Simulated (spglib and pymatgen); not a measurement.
Simulated powder pattern, Cu Kα1, λ = 1.54056 Å (kinematic, ideal powder, no thermal factors, no anomalous dispersion; the 14 strongest lines at most, above 1 %, up to 2θ = 90°):

```
2θ (°)  I/Imax (%)
------  ----------
24.44           86
29.54           16
33.03          7.6
41.51          100
43.01           62
50.08           13
55.27           11
61.31           32
68.10           11
69.28          5.0
74.68          8.4
77.79           33
78.82           11
85.12           18
```

### Question
Pick the candidate that matches the pattern.
(A) LiGaPt, P6₃/mmc (No. 194), a = b = 4.2029 Å, c = 5.4202 Å, α = β = 90.00°, γ = 120.00°
(B) Ga4Ni3Pt, R3, hexagonal axes (No. 146), a = b = 6.6953 Å, c = 8.2651 Å, α = β = 90.00°, γ = 120.00°
(C) LiGaH4, Cmcm (No. 63), a = 6.4247 Å, b = 6.9289 Å, c = 6.0897 Å, α = β = γ = 90.00°
(D) CeGa3Pt, I-4m2 (No. 119), a = b = 4.2260 Å, c = 10.7647 Å, α = β = γ = 90.00°

### Answer
A, LiGaPt, P6₃/mmc (No. 194), a = b = 4.2029 Å, c = 5.4202 Å, α = β = 90.00°, γ = 120.00°

Other candidates: CeGa3Pt, DFT-relaxed, Materials Project mp-1226576; Ga4Ni3Pt, DFT-relaxed, Materials Project mp-1224838; LiGaH4, DFT-relaxed, Materials Project mp-1095586.

The structure is the DFT-relaxed one (GGA, GGA+U or r2SCAN) of Materials Project entry mp-1207369. (spglib and pymatgen; tolerance 0.01 Å.)
